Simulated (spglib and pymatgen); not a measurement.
Na3Sc2(BO3)3 structure problem

Space group R-3c, hexagonal axes (No. 167); a = b = 8.6931 Å, c = 20.1005 Å, α = β = 90.00°, γ = 120.00°

```json
[
 {"atom": "Na", "site": "18e", "symmetry": ".2", "x": "0.3345", "y": "0.3345", "z": "0.7500"},
 {"atom": "Sc", "site": "12c", "symmetry": "3.", "x": "0.0000", "y": "0.0000", "z": "0.1719"},
 {"atom": "B", "site": "18e", "symmetry": ".2", "x": "0.3389", "y": "0.3389", "z": "0.2500"},
 {"atom": "O", "site": "36f", "symmetry": "1", "x": "0.0270", "y": "0.2172", "z": "0.1237"},
 {"atom": "O", "site": "18e", "symmetry": ".2", "x": "0.1788", "y": "0.1788", "z": "0.2500"}
]
```

### Question
Which lines does a powder of this crystal give with Ag Kα radiation (λ = 0.560885 Å)?

### Answer
Simulated powder pattern, Ag Kα, λ = 0.560885 Å (kinematic, ideal powder, no thermal factors, no anomalous dispersion; the 30 strongest lines at most, above 1 %, up to 2θ = 30°):

```
2θ (°)  d (Å)  I/Imax (%)                      hkl
------  -----  ----------  -----------------------
5.34    6.025         100               (0 1 -1 2)
7.40    4.347         8.8               (1 1 -2 0)
7.69    4.180          23               (1 0 -1 4)
9.13    3.525          22               (2 0 -2 2)
9.60    3.350         6.4                   (0006)
12.13   2.653          77               (1 1 -2 6)
12.83   2.509          43               (3 0 -3 0)
13.87   2.323          15               (1 2 -3 5)
15.42   2.090         8.2               (2 0 -2 8)
15.59   2.067          35               (2 2 -4 3)
15.77   2.044         4.9               (3 1 -4 2)
16.23   1.986         5.9               (1 1 -2 9)
16.73   1.928         3.5               (1 3 -4 4)
17.13   1.883          23               (1 2 -3 8)
17.41   1.853         6.0               (3 1 -4 5)
17.70   1.823          37               (2 2 -4 6)
18.31   1.763         3.6               (4 0 -4 4)
19.66   1.643          10               (4 1 -5 0)
20.11   1.606         5.7               (3 1 -4 8)
20.25   1.596         4.4    (4 1 -5 3)+(1 4 -5 3)
21.02   1.538         4.5              (1 2 -3 11)
21.92   1.475          20    (1 4 -5 6)+(4 1 -5 6)
22.32   1.449         6.9               (3 3 -6 0)
22.73   1.423         4.0               (2 3 -5 8)
22.94   1.410         3.5              (0 1 -1 14)
23.23   1.393          19  (0 3 -3 12)+(3 0 -3 12)
24.16   1.340         4.1               (1 5 -6 2)
25.83   1.255          12               (6 0 -6 0)
28.63   1.134          10    (2 5 -7 6)+(5 2 -7 6)
29.66   1.096         8.4              (3 3 -6 12)
```

The structure is the DFT-relaxed one (GGA, GGA+U or r2SCAN) of Materials Project entry mp-561018. Analysis: spglib and pymatgen, 0.01 Å.
